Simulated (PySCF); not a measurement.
F3H5Si3, SMILES F[Si](F)(F)[SiH2][SiH3]. Atoms are numbered in the order given.

```xyz
11

Si    -2.6363     0.2092     0.3533
Si    -0.7792    -1.1841     0.0188
Si     1.1096     0.1532    -0.1321
F      0.9803     1.1946    -1.3514
F      2.4774    -0.6603    -0.3569
F      1.3014     1.0285     1.2039
H     -2.4384     0.9834     1.6145
H     -2.7479     1.1507    -0.8000
H     -3.8775    -0.6147     0.4553
H     -0.5870    -2.1240     1.1642
H     -0.8978    -1.9580    -1.2538
```

Geometry optimised at PBE0-D3(BJ)/def2-SVP. One conformer was computed; it need not be the lowest.

These are HF/def2-TZVP (PySCF) values and carry that method's errors.

Computed frontier levels, gap, dipole moment and polarisability:
* **highest occupied level**: -11.41 eV
* **lowest empty level**: 2.50 eV
* **orbital gap**: 13.91 eV
* **dipole moment**: 2.76 D
* **quadrupole, principal values (traceless, Buckingham form, about the centre of nuclear charge)**: -1.09, 0.01, 1.08 D·Å
* **mean static polarisability**: 72.5 bohr³ (10.75 Å³)
* **polarisability, principal values**: 64.5, 69.2, 83.9 bohr³
